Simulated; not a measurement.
Complexes named by SMILES, class: donor–acceptor or strongly bound pairs (over 10 kcal/mol). Minima from B3LYP-D3(BJ)/def2-TZVP or GFN2-xTB; rigid monomers, counterpoise; PBE, r2SCAN and the hybrid carry no dispersion term, wB97M-V holds VV10.

Differences count from MP2/CBS(aug-cc-pV(D+d)Z, aug-cc-pV(T+d)Z) + ΔCCSD(T)/aug-cc-pV(D+d)Z; MP2/CBS(aug-cc-pV(T+d)Z, aug-cc-pV(Q+d)Z) + ΔCCSD(T)/aug-cc-pV(D+d)Z; MP2/CBS(aug-cc-pVDZ, aug-cc-pVTZ) + ΔCCSD(T)/aug-cc-pVDZ; MP2/CBS(aug-cc-pVTZ, aug-cc-pVQZ) + ΔCCSD(T)/aug-cc-pVDZ; MP2/CBS(aug-cc-pVTZ, aug-cc-pVQZ) + ΔCCSD(T)/aug-cc-pVTZ, levels with limits of their own (frozen cores; CBS by X⁻³).

Programs: unnamed code, PySCF. Each number belongs to the level named with it.

Selection: by lot among our light main-group runs that have an unflagged CCSD(T) value of triple-zeta quality or better and a small T1.

The interaction energy (kcal/mol):

```json
[
 {"system": "C[O][GaH2] ··· F", "comparison level": "-12.24"},
 {"system": "[CH3][AlH2] ··· O", "comparison level": "-21.82"},
 {"system": "BBr ··· N", "comparison level": "-48.85"},
 {"system": "CCN ··· F", "comparison level": "-15.51"},
 {"system": "[F][AlH][F] ··· N", "comparison level": "-40.15"},
 {"system": "BF ··· O", "comparison level": "-17.55"},
 {"system": "BF ··· N", "comparison level": "-37.74"},
 {"system": "[OH][GeH2][F] ··· N", "comparison level": "-13.76"},
 {"system": "C=[CH][GaH2] ··· O", "comparison level": "-14.14"}
]
```

Problem. How does PBE/def2-TZVPPD fare on these: sign and size of its difference for each, and how do r2SCAN/def2-TZVPPD, PBE0/def2-TZVPPD, wB97M-V/def2-TZVPPD, B3LYP/6-31G*, B3LYP/6-31G* (no counterpoise) compare on average?

Solution. PBE less the value above: [F][AlH][F] ··· N 3.81; [CH3][AlH2] ··· O 2.02; [OH][GeH2][F] ··· N 2.01; C=[CH][GaH2] ··· O 1.75; BBr ··· N 1.31; CCN ··· F -1.09; BF ··· O 0.59; BF ··· N 0.58; C[O][GaH2] ··· F 0.40 kcal/mol. PBE lies above in 8 of 9; its largest difference is 3.81 kcal/mol ([F][AlH][F] ··· N), its smallest 0.40 kcal/mol (C[O][GaH2] ··· F). Over these rows, PBE/def2-TZVPPD: mean signed 1.264, mean absolute 1.507, median absolute 1.313; r2SCAN/def2-TZVPPD: mean signed -1.217, mean absolute 1.217, median absolute 1.335; PBE0/def2-TZVPPD: mean signed -0.406, mean absolute 0.984, median absolute 0.864; wB97M-V/def2-TZVPPD: mean signed -0.424, mean absolute 0.504, median absolute 0.440; B3LYP/6-31G*: mean signed 2.384, mean absolute 2.384, median absolute 2.459; B3LYP/6-31G* (no counterpoise): mean signed -1.882, mean absolute 1.882, median absolute 1.610 kcal/mol.

Row by row, each level less the value above:

| system | r2SCAN/def2-TZVPPD | PBE0/def2-TZVPPD | wB97M-V/def2-TZVPPD | B3LYP/6-31G* | B3LYP/6-31G* (no counterpoise) |
|---|---|---|---|---|---|
| [F][AlH][F] ··· N | -0.91 | 0.53 | 0.32 | 4.85 | -1.36 |
| [CH3][AlH2] ··· O | -1.34 | 0.37 | -0.70 | 1.37 | -3.46 |
| [OH][GeH2][F] ··· N | -0.05 | 1.08 | 0.05 | 2.72 | -1.61 |
| C=[CH][GaH2] ··· O | -1.42 | 0.63 | -0.91 | 1.23 | -3.43 |
| BBr ··· N | -1.28 | -1.78 | -1.04 | 2.59 | -1.27 |
| CCN ··· F | -1.84 | -1.27 | -0.54 | 0.85 | -2.39 |
| BF ··· O | -1.68 | -0.86 | -0.44 | 1.70 | -2.80 |
| BF ··· N | -1.87 | -1.93 | -0.14 | 3.70 | -0.50 |
| C[O][GaH2] ··· F | -0.56 | -0.41 | -0.40 | 2.46 | -0.12 |
